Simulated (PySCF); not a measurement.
Gas-phase reaction: 2 BF₂OH + 4 O = BF(OH)₂ + BO + 3 FO

Energies from PySCF (xtb for GFN2), thermal terms from the rigid-rotor harmonic-oscillator model, ideal gas at 1 bar. † marks an energy on the PBE0/def2-TZVP geometry and frequencies; other levels use their own. CCSD(T) freezes the core. 6-31G* has spherical d functions here. Open shells (unrestricted): O (multiplicity 3, electronic degeneracy 9), BO (multiplicity 2), FO (multiplicity 2, electronic degeneracy 4); the rest are closed-shell singlets. GFN2 has no spin-polarisation term. Spin-orbit splitting is ignored; it lowers the true energy and changes the entropy of O, FO. B3LYP is the form with VWN-RPA correlation. BF₂OH, BF(OH)₂: computed as isolated molecules; such fragments, hydroxides, amides, oligomers or adducts are transient or little studied in the gas. CCSD(T) isn't extrapolated to the basis-set limit; its ΔH°(298 K) is 599.3 kJ in def2-SVP and 544.0 kJ in def2-TZVPP. The harmonic model lacks anharmonicity and excited electronic states, which grow with temperature; levels with a mode under 35 cm⁻¹ are left out. Internal rotation in BF₂OH, BF(OH)₂ is treated as a harmonic vibration of one conformer, which makes the entropy rough.

ΔH° and ΔS° at 298 K: B3LYP/6-31G* 434 kJ, -61 J/K; B3LYP/def2-TZVP† 438 kJ, -62 J/K; CCSD(T)/def2-TZVPP† 544 kJ, -62 J/K; GFN2-xTB -836 kJ, -66 J/K.

Q: With the heat capacities included, give log10 K (1 bar) at 500, 600, 1200, 1800, 2500 K from B3LYP/6-31G*, B3LYP/def2-TZVP†, CCSD(T)/def2-TZVPP†, GFN2-xTB.

A: 
```csv
T (K),B3LYP/6-31G*,B3LYP/def2-TZVP†,CCSD(T)/def2-TZVPP†,GFN2-xTB
500,-48.6,-49.0,-60.2,83.7
600,-41.1,-41.5,-50.8,69.1
1200,-22.6,-22.9,-27.5,32.2
1800,-16.6,-16.8,-19.9,19.8
2500,-13.3,-13.5,-15.7,12.7
```
